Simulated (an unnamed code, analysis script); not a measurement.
## MnSb: anisotropy, cost against accuracy

Wanted: the easy axis, the anisotropy energy and the orbital moments of MnSb, with the cost of each level.

Calculated with the unnamed code; LDA, PAW set soft_2 (files made for PBE).

This is a report of a sequence of runs, with most program output left out.

The database entry behind the starting cell differs from later determinations by our own check (a about 0.5 % long), so it need not match the best structure at ambient conditions.

In doubt: warnings of the run leave room for a lower electronic state (steps 3, 4, 5), so energies may not be the lowest and differences between runs may mislead.

## 1. Starting point

It takes space group P6_3/mmc (No. 194, hexagonal). The conventional cell has a = 4.150 Å, b = 4.150 Å, c = 5.780 Å, α = 90.00°, β = 90.00°, γ = 120.00°. Mn has 6 Sb at 2.80 Å and 2 Mn at 2.89 Å nearest. Nearest to Sb lie 6 Mn at 2.80 Å. Farther neighbours are not listed.

The cell of this run holds 4 atoms, 2 of them with a starting moment; values «a cell» refer to the cell of the run in question.

## 2. Collinear start 1: ferro ++

The order that a run ends on hangs on its start, so several orders are typed, some in doubled cells, and the lowest is carried on. The program's own search can turn an unstable start over.

The input, input.yaml:

```yaml
crystal:
  lattice:
    - [4.15, 0.0, 0.0]
    - [-2.075, 3.5940054257, 0.0]
    - [0.0, 0.0, 5.78]
  atoms:
    - { symbol: Mn, position: [0.0, 0.0, 0.0], spin: 3.5 }
    - { symbol: Mn, position: [0.0, 0.0, 0.5], spin: 3.5 }
    - { symbol: Sb, position: [0.3333333333, 0.6666666667, 0.25] }
    - { symbol: Sb, position: [0.6666666667, 0.3333333333, 0.75] }
magnetization:
  spin_polarized: true
kpoints:
  mp_grid: { grid: [8, 8, 6] }
hamiltonian:
  xc: lda
scf:
  occupations: { method: fermi_dirac, width: 0.05 }
  max_iter: 120
  convergence: { dr2_threshold: 1.0e-08 }
output:
  write_density: true
  write_potential: true
  elf: true
  volumetric_format: npy
```

On the command line:

```bash
dft run input.yaml --threads 1 --pin off --max-ram 2048MiB --backend cpu --events-out ev --progress --plain --runs-dir out
```

The job ended after 21 s (1 thread of Arm Neoverse V2, shared host; peak memory 0.49 GiB).

It ends ferromagnetic on the main sites, with smaller opposed moments on others, with 3.28 μB on the largest site.

## 3. Collinear start 2: antiferro +-

A self-consistent run from these starting moments shows which magnetic state they lead to.

input.yaml, the sections that differ from step 2:

```yaml
crystal:
  lattice:
    - [4.15, 0.0, 0.0]
    - [-2.075, 3.5940054257, 0.0]
    - [0.0, 0.0, 5.78]
  atoms:
    - { symbol: Mn, position: [0.0, 0.0, 0.0], spin: 3.5 }
    - { symbol: Mn, position: [0.0, 0.0, 0.5], spin: -3.5 }
    - { symbol: Sb, position: [0.3333333333, 0.6666666667, 0.25] }
    - { symbol: Sb, position: [0.6666666667, 0.3333333333, 0.75] }
# magnetization, kpoints, hamiltonian, scf: as in step 2
# output: removed
```

The job ended after 22 s (1 thread; peak memory 0.54 GiB).

It ends antiferromagnetic, with 3.23 μB on the largest site.

## 4. Collinear start 3: antiferro q=(0,1/2,0) +--+

input.yaml, the sections that differ from step 3:

```yaml
crystal:
  lattice:
    - [4.15, 0.0, 0.0]
    - [-4.15, 7.1880108514, 0.0]
    - [0.0, 0.0, 5.78]
  atoms:
    - { symbol: Mn, position: [0.0, 0.0, 0.0], spin: 3.5 }
    - { symbol: Mn, position: [0.0, 0.5, 0.0], spin: -3.5 }
    - { symbol: Mn, position: [0.0, 0.0, 0.5], spin: -3.5 }
    - { symbol: Mn, position: [0.0, 0.5, 0.5], spin: 3.5 }
    - { symbol: Sb, position: [0.3333333333, 0.3333333334, 0.25] }
    - { symbol: Sb, position: [0.3333333333, 0.8333333333, 0.25] }
    - { symbol: Sb, position: [0.6666666667, 0.1666666666, 0.75] }
    - { symbol: Sb, position: [0.6666666667, 0.6666666666, 0.75] }
kpoints:
  mp_grid: { grid: [8, 4, 6] }
# magnetization, hamiltonian, scf: as in step 3
```

The job ended after 1.8 min (1 thread; peak memory 1.2 GiB).

It ends antiferromagnetic, with 3.28 μB on the largest site.

## 5. Collinear start 4: antiferro q=(0,1/2,1/2) +-+-

This run holds the same structure in another cell (c 5.780 → 7.116 Å, α 90.0 → 54.3°, β 90.0 → 107.0°).

input.yaml, the sections that differ from step 4:

```yaml
crystal:
  lattice:
    - [4.15, 0.0, 0.0]
    - [-4.15, 7.1880108514, 0.0]
    - [-2.075, 3.5940054257, 5.78]
  atoms:
    - { symbol: Mn, position: [0.0, 0.0, 0.0], spin: 3.5 }
    - { symbol: Mn, position: [0.0, 0.5, 0.0], spin: -3.5 }
    - { symbol: Mn, position: [0.0, 0.75, 0.5], spin: 3.5 }
    - { symbol: Mn, position: [0.0, 0.25, 0.5], spin: -3.5 }
    - { symbol: Sb, position: [0.3333333333, 0.2083333333, 0.25] }
    - { symbol: Sb, position: [0.3333333333, 0.7083333333, 0.25] }
    - { symbol: Sb, position: [0.6666666667, 0.7916666666, 0.75] }
    - { symbol: Sb, position: [0.6666666667, 0.2916666666, 0.75] }
kpoints:
  mp_grid: { grid: [7, 7, 7] }
# magnetization, hamiltonian, scf: as in step 4
```

The job ended after 1.9 min (1 thread; peak memory 1.1 GiB).

It ends antiferromagnetic, with 3.19 μB on the largest site.

## 6. The collinear states

| typed order | atoms | final state | energy (meV/atom) | largest moment (μB) |
| --- | --- | --- | --- | --- |
| ferro ++ | 4 | ferromagnetic, small opposed moments | 0.00 | 3.28 |
| antiferro +- | 4 | antiferromagnetic | 52.68 | 3.23 |
| antiferro q=(0,1/2,0) +--+ | 8 | antiferromagnetic | 53.57 | 3.28 |
| antiferro q=(0,1/2,1/2) +-+- | 8 | antiferromagnetic | 52.26 | 3.19 |

The session goes on from the lowest state with moments found, typed ferro ++.

Spin moment in the atom's sphere by atom:

| atom | spin moment in the atom's sphere (μB) |
| --- | --- |
| Mn1 | 3.28 |
| Mn2 | 3.28 |
| Sb3 | -0.11 |
| Sb4 | -0.11 |

Tables count atoms from 1; parts of the log count from 0.

## 7. Denser mesh

Levels at the Fermi energy are partly filled, so moments and energy differences can hang on the k-mesh, and the state is solved again on a denser one.

input.yaml, the sections that differ from step 5:

```yaml
crystal:
  lattice:
    - [4.15, 0.0, 0.0]
    - [-2.075, 3.5940054257, 0.0]
    - [0.0, 0.0, 5.78]
  atoms:
    - { symbol: Mn, position: [0.0, 0.0, 0.0], spin: 3.28 }
    - { symbol: Mn, position: [0.0, 0.0, 0.5], spin: 3.28 }
    - { symbol: Sb, position: [0.3333333333, 0.6666666667, 0.25] }
    - { symbol: Sb, position: [0.6666666667, 0.3333333333, 0.75] }
kpoints:
  mp_grid: { grid: [11, 11, 7] }
basis:
  ecutwfc: 420.0
checkpoint:
  read: start
  write: ck
  compress: false
  write_wavefunctions: false
  write_every: 100000
# magnetization, hamiltonian, scf: as in step 5
```

On the command line:

```bash
dft run input.yaml --threads 4 --pin off --max-ram 8192MiB --backend cpu --events-out ev --progress --plain --runs-dir out
```

Elapsed: 4.6 s, on 4 threads; peak memory 0.59 GiB.

Spin moment in the atom's sphere by atom:

| atom | spin moment in the atom's sphere (μB) |
| --- | --- |
| Mn1 | 3.30 |
| Mn2 | 3.30 |
| Sb3 | -0.10 |
| Sb4 | -0.10 |

The run ends ferromagnetic on the main sites, with smaller opposed moments on others, with a net moment of 6.53 μB a cell.

The folder named start holds the saved collinear state.

## 8. Moments along [001], mesh 8×8×5

Spin–orbit coupling ties the moments to the lattice. One self-consistent run is made for each direction, alike in all else, and the energies are subtracted.

input.yaml, the sections that differ from step 7:

```yaml
crystal:
  lattice:
    - [4.15, 0.0, 0.0]
    - [-2.075, 3.5940054257, 0.0]
    - [0.0, 0.0, 5.78]
  atoms:
    - { symbol: Mn, position: [0.0, 0.0, 0.0], spin: 3.3, spin_axis: [0.0, 0.0, 1.0] }
    - { symbol: Mn, position: [0.0, 0.0, 0.5], spin: 3.3, spin_axis: [0.0, 0.0, 1.0] }
    - { symbol: Sb, position: [0.3333333333, 0.6666666667, 0.25] }
    - { symbol: Sb, position: [0.6666666667, 0.3333333333, 0.75] }
kpoints:
  mp_grid: { grid: [8, 8, 5] }
magnetization:
  noncollinear: true
  spin_orbit: true
output:
  hubbard: { sites: [{ species: Mn, l: d }] }
  write_density: true
  write_potential: true
  elf: true
  volumetric_format: npy
# hamiltonian, scf, basis, checkpoint: as in step 7
```

On the command line:

```bash
dft run input.yaml --threads 1 --pin off --max-ram 2048MiB --backend cpu --events-out ev --progress --plain --runs-dir out
```

It took 64 s on 1 thread; peak memory 0.73 GiB.

It ends ferromagnetic, with 3.31 μB on the largest site. The orbital moment of Mn no. 1 has a size of 0.048 μB.

Orbital moment of the d or f shell by atom:

```
atom  x (μB)  y (μB)  z (μB)    size
 Mn1  0.0000  0.0000  0.0477  0.0477
 Mn2  0.0000  0.0000  0.0477  0.0477
```

## 9. Moments along [100], mesh 8×8×5

input.yaml, the sections that differ from step 8:

```yaml
crystal:
  lattice:
    - [4.15, 0.0, 0.0]
    - [-2.075, 3.5940054257, 0.0]
    - [0.0, 0.0, 5.78]
  atoms:
    - { symbol: Mn, position: [0.0, 0.0, 0.0], spin: 3.3, spin_axis: [1.0, 0.0, 0.0] }
    - { symbol: Mn, position: [0.0, 0.0, 0.5], spin: 3.3, spin_axis: [1.0, 0.0, 0.0] }
    - { symbol: Sb, position: [0.3333333333, 0.6666666667, 0.25] }
    - { symbol: Sb, position: [0.6666666667, 0.3333333333, 0.75] }
output:
  hubbard: { sites: [{ species: Mn, l: d }] }
# kpoints, hamiltonian, scf, basis, magnetization, checkpoint: as in step 8
```

Elapsed: 2 min, on 1 thread; peak memory 0.96 GiB.

It ends ferromagnetic, with 3.31 μB on the largest site. The orbital moment of Mn no. 1 has a size of 0.063 μB.

Between step 8 and this run (direction [100]) the value for the largest orbital moment of the d or f shell moves from 0.0477 μB to 0.0632 μB (+33 %).

## 10. Moments along [120], mesh 8×8×5

input.yaml, the sections that differ from step 9:

```yaml
crystal:
  lattice:
    - [4.15, 0.0, 0.0]
    - [-2.075, 3.5940054257, 0.0]
    - [0.0, 0.0, 5.78]
  atoms:
    - { symbol: Mn, position: [0.0, 0.0, 0.0], spin: 3.3, spin_axis: [0.0, 1.0, 0.0] }
    - { symbol: Mn, position: [0.0, 0.0, 0.5], spin: 3.3, spin_axis: [0.0, 1.0, 0.0] }
    - { symbol: Sb, position: [0.3333333333, 0.6666666667, 0.25] }
    - { symbol: Sb, position: [0.6666666667, 0.3333333333, 0.75] }
# kpoints, hamiltonian, scf, basis, magnetization, output, checkpoint: as in step 9
```

It took 2 min on 1 thread; peak memory 0.96 GiB.

It ends ferromagnetic, with 3.31 μB on the largest site. The orbital moment of Mn no. 1 has a size of 0.063 μB.

Between step 8 and this run (direction [120]) the value for the largest orbital moment of the d or f shell moves from 0.0477 μB to 0.0632 μB (+33 %).

## 11. Moments along [001], mesh 11×11×7

The anisotropy is a small difference of large sums over k, so the mesh is changed to 11×11×7.

input.yaml, the sections that differ from step 10:

```yaml
crystal:
  lattice:
    - [4.15, 0.0, 0.0]
    - [-2.075, 3.5940054257, 0.0]
    - [0.0, 0.0, 5.78]
  atoms:
    - { symbol: Mn, position: [0.0, 0.0, 0.0], spin: 3.3, spin_axis: [0.0, 0.0, 1.0] }
    - { symbol: Mn, position: [0.0, 0.0, 0.5], spin: 3.3, spin_axis: [0.0, 0.0, 1.0] }
    - { symbol: Sb, position: [0.3333333333, 0.6666666667, 0.25] }
    - { symbol: Sb, position: [0.6666666667, 0.3333333333, 0.75] }
kpoints:
  mp_grid: { grid: [11, 11, 7] }
# hamiltonian, scf, basis, magnetization, output, checkpoint: as in step 10
```

Elapsed: 2.1 min, on 1 thread; peak memory 0.96 GiB.

It ends ferromagnetic, with 3.31 μB on the largest site. The orbital moment of Mn no. 1 has a size of 0.047 μB.

## 12. Moments along [001], mesh 14×14×9

The anisotropy is a small difference of large sums over k, so the mesh is changed to 14×14×9.

input.yaml, as its differences from that of step 11:

```diff
@@ -11,3 +11,3 @@
 kpoints:
-  mp_grid: { grid: [11, 11, 7] }
+  mp_grid: { grid: [14, 14, 9] }
 hamiltonian:
```

The job ended after 3.8 min (1 thread; peak memory 1.4 GiB).

It ends ferromagnetic, with 3.31 μB on the largest site. The orbital moment of Mn no. 1 has a size of 0.047 μB.

The spin–orbit runs not shown (4) differ from those above in the direction alone.

## 13. A run with settings changed

A test of how the program answers to a changed input.

input.yaml, the sections that differ from step 12:

```yaml
kpoints:
  mp_grid: { grid: [8, 8, 5] }
scf:
  occupations: { method: fermi_dirac, width: 0.05 }
  max_iter: 120
  convergence: { dr2_threshold: 1.0e-08 }
  mixing: { algorithm: anderson, beta: 0.3 }
# crystal, hamiltonian, basis, magnetization, output: as in step 12
# checkpoint: removed
```

On the command line:

```bash
dft run input.yaml --threads 4 --pin off --max-ram 8192MiB --backend cpu --events-out ev --progress --plain --runs-dir out
```

It took 28 s on 4 threads; peak memory 0.97 GiB.

Against the run that it repeats: scf.mixing.algorithm to "anderson"; scf.mixing.beta to 0.3.

The net spin moment of the cell is 6.55 μB, against 6.55 μB in the run that it repeats (step 8), and the free energy stays within 0.001 meV an atom.

## 14. Analysis

Directions (Cartesian, up to a sign that does not matter): [001] = (0, 0, 1); [100] = (1, 0, 0); [120] = (0, 1, 0).

Energies by direction:

```
         method  basis     mesh  smearing (eV)  E [001] (meV/cell)  E [100] (meV/cell)  E [120] (meV/cell)  cost of the runs that converged (core minutes)
self-consistent    PAW    8x8x5           0.05                   0             -0.7087             -0.7085                                           5.124
self-consistent    PAW  11x11x7           0.05                   0             -0.2811             -0.2813                                           11.61
self-consistent    PAW  14x14x9           0.05                   0             -0.4528             -0.4528                                           21.91
```

Atoms are numbered from 1 in the order of the input (the log counts from 0); those that repeat these sizes, with either sign, are left out. Spin and orbital moments of the d and f shells:

```
         method  basis     mesh  direction      atom  shell spin along it (μB)  orbital moment along it (μB)
self-consistent    PAW    8x8x5      [001]  Mn no. 1                     3.426                        0.0477
self-consistent    PAW    8x8x5      [100]  Mn no. 1                     3.428                        0.0632
self-consistent    PAW    8x8x5      [120]  Mn no. 1                     3.428                        0.0632
self-consistent    PAW  11x11x7      [001]  Mn no. 1                     3.423                         0.047
self-consistent    PAW  11x11x7      [100]  Mn no. 1                     3.423                        0.0628
self-consistent    PAW  11x11x7      [120]  Mn no. 1                     3.423                        0.0628
self-consistent    PAW  14x14x9      [001]  Mn no. 1                     3.428                        0.0469
self-consistent    PAW  14x14x9      [100]  Mn no. 1                     3.428                        0.0629
self-consistent    PAW  14x14x9      [120]  Mn no. 1                     3.428                        0.0629
```

## 15. Summary of results

```yaml
easy_direction_among_those_tried_spin_orbit_part: [100] and [120] (alike)
hardest_less_easiest_direction_mesh_14x14x9: 0.453 meV a cell of 4 atoms
orbital_moment_of_mn_no_1_along_its_axis_moments_100: 0.0629 μB
```

What this shows: The easy direction among those tried is [100] and [120], by 0.453 meV a cell against the hardest one tried, on the mesh 14x14x9. The meshes agree on the spin–orbit part's easy direction. E([100]) − E([001]) runs from -0.709 to -0.281 meV over the levels, while their cost spans 5.1 to 22 core minutes. The size of the anisotropy is not settled between the levels. These are free energies at a smearing of 0.05 eV; extrapolated to zero smearing, E([001]) − E([100]) on the finest mesh is 0.416 meV in place of 0.453. On Mn no. 1 the orbital moment's part along the typed axis, for moments [100], is parallel to the spin, 1.8 % of it; semilocal functionals tend to give orbital moments of 3d atoms too small. Only a few collinear orders of small cells were compared at the start, and the real order can be another. Magnetic dipole terms are not in these energies. Point dipoles of the size of the site spins, for a spherical sample, add 0.090 meV for «[100]» and 0.090 meV for «[120]» against «[001]», which leaves the lowest direction as it is. Energies are free energies at a smearing of 0.05 eV, and with partly filled levels differences shift, at times strongly, as the smearing goes to zero.

[Logs and program files are shortened in this print: banners, set-up blocks, solver, clock and traceback lines can be left out without a mark of their own.]

[Logs are printed without paths, hosts, clocks, repeated set-up lines and the standing remarks that a program may print on its own settings, such as how far it seeks lower states.]

[Hosts, paths, dates, database ids (printed as entryN), source tags and the programs' standing remarks are cut or masked in the printed files.]
